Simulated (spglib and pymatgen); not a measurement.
```cif
data_Al4F16Tl4
_chemical_formula_sum 'Al4 Tl4 F16'
_space_group_name_H-M_alt 'I4/mcm'
_space_group_IT_number 140
_space_group_name_Hall '-I 4 2c'
_cell_length_a 5.07734
_cell_length_b 5.07734
_cell_length_c 12.70199
_cell_angle_alpha 90.000
_cell_angle_beta 90.000
_cell_angle_gamma 90.000
loop_
_atom_site_label
_atom_site_type_symbol
_atom_site_symmetry_multiplicity
_atom_site_Wyckoff_symbol
_atom_site_fract_x
_atom_site_fract_y
_atom_site_fract_z
_atom_site_occupancy
Al1 Al 4 c 0.00000 0.00000 0.00000 1
Tl1 Tl 4 b 0.00000 0.50000 0.25000 1
F1 F 8 f 0.00000 0.00000 0.13965 1
F2 F 8 h 0.20419 0.29581 0.00000 1
```

Q: Describe the stacking of atomic layers parallel to (001) and the surface mesh of an ideal cut.

A: Surface mesh 5.077 Å × 5.077 Å, angle 90.0°, area 25.78 Å². The stacking repeats (up to a lateral shift) every 6.351 Å. Layers (atoms within 0.1 Å grouped), per mesh:

| layer | height (Å) | atoms | formal charge | gap to next (Å) |
|---|---|---|---|---|
| 1 | 0.00 | Al2 F4 | +2 | 1.77 |
| 2 | 1.77 | F2 | -2 | 1.40 |
| 3 | 3.18 | Tl2 | +2 | 1.40 |
| 4 | 4.58 | F2 | -2 | 1.77 |

With formal charges Al +3, Tl +1, F -1: every repeat unit of whole layers carries a dipole, Tasker type III (polar); the ideal cut needs charge compensation.

Structure: Materials Project mp-557233, relaxed with DFT. By spglib and pymatgen, symprec 0.01 Å.
